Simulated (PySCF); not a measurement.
Gas-phase reaction: 2 GaNH2 + 2 C4H10 (n-butane) → 2 Ga(CH3)2NH2 + C4H8 (cyclic)

Method: PySCF energies plus ideal-gas RRHO corrections (1 bar). S°(298 K) at PBE0/def2-TZVP differs from the NASA 1993 table for C4H10 (n-butane) (-9 J/mol/K); whether the harmonic model or the table's entry is off was not settled. † marks an energy on the PBE0/def2-TZVP geometry and frequencies; other levels use their own. MP2 freezes the core. 6-31G* has spherical d functions here. All species are closed-shell singlets. B3LYP is the form with VWN-RPA correlation. Ga: all electrons, no relativistic terms. Methyl groups turn as free rotors in Ga(CH3)2NH2. GaNH2, Ga(CH3)2NH2: computed as isolated molecules; such fragments, hydroxides, amides, oligomers or adducts are transient or little studied in the gas. MP2 isn't extrapolated to the basis-set limit; its ΔH°(298 K) is -34.9 kJ in def2-SVP and -80.0 kJ in def2-TZVPP. The harmonic model lacks anharmonicity and excited electronic states, which grow with temperature; levels with a mode under 35 cm⁻¹ are left out. Internal rotation in C4H10 (n-butane) is treated as a harmonic vibration of one conformer, which makes the entropy rough.

```json
[
 {"level": "B3LYP/6-31G*", "ΔE electronic, kJ": "77", "ΔH°(298 K), kJ": "59", "ΔS°(298 K), J/K": "-124", "ΔG°(1600 K), kJ": "237"},
 {"level": "B3LYP/def2-TZVP†", "ΔE electronic, kJ": "44", "ΔH°(298 K), kJ": "27", "ΔS°(298 K), J/K": "-129", "ΔG°(1600 K), kJ": "212"},
 {"level": "HF/6-31G*", "ΔE electronic, kJ": "59", "ΔH°(298 K), kJ": "38", "ΔS°(298 K), J/K": "-129", "ΔG°(1600 K), kJ": "224"},
 {"level": "M06-2X/def2-TZVP†", "ΔE electronic, kJ": "-15", "ΔH°(298 K), kJ": "-33", "ΔS°(298 K), J/K": "-129", "ΔG°(1600 K), kJ": "153"},
 {"level": "MP2/def2-SVP†", "ΔE electronic, kJ": "-17", "ΔH°(298 K), kJ": "-35", "ΔS°(298 K), J/K": "-129", "ΔG°(1600 K), kJ": "151"},
 {"level": "MP2/def2-TZVPP†", "ΔE electronic, kJ": "-62", "ΔH°(298 K), kJ": "-80", "ΔS°(298 K), J/K": "-129", "ΔG°(1600 K), kJ": "106"},
 {"level": "PBE/def2-SVP", "ΔE electronic, kJ": "20", "ΔH°(298 K), kJ": "3", "ΔS°(298 K), J/K": "-124", "ΔG°(1600 K), kJ": "181"},
 {"level": "PBE0/def2-SVP†", "ΔE electronic, kJ": "1", "ΔH°(298 K), kJ": "-16", "ΔS°(298 K), J/K": "-129", "ΔG°(1600 K), kJ": "169"},
 {"level": "r2SCAN/def2-TZVP†", "ΔE electronic, kJ": "-24", "ΔH°(298 K), kJ": "-41", "ΔS°(298 K), J/K": "-129", "ΔG°(1600 K), kJ": "144"},
 {"level": "ωB97M-V/def2-TZVP†", "ΔE electronic, kJ": "0", "ΔH°(298 K), kJ": "-18", "ΔS°(298 K), J/K": "-129", "ΔG°(1600 K), kJ": "168"}
]
```
ΔH° is lowest at MP2/def2-TZVPP† and highest at B3LYP/6-31G*. No reference value is set beside these.
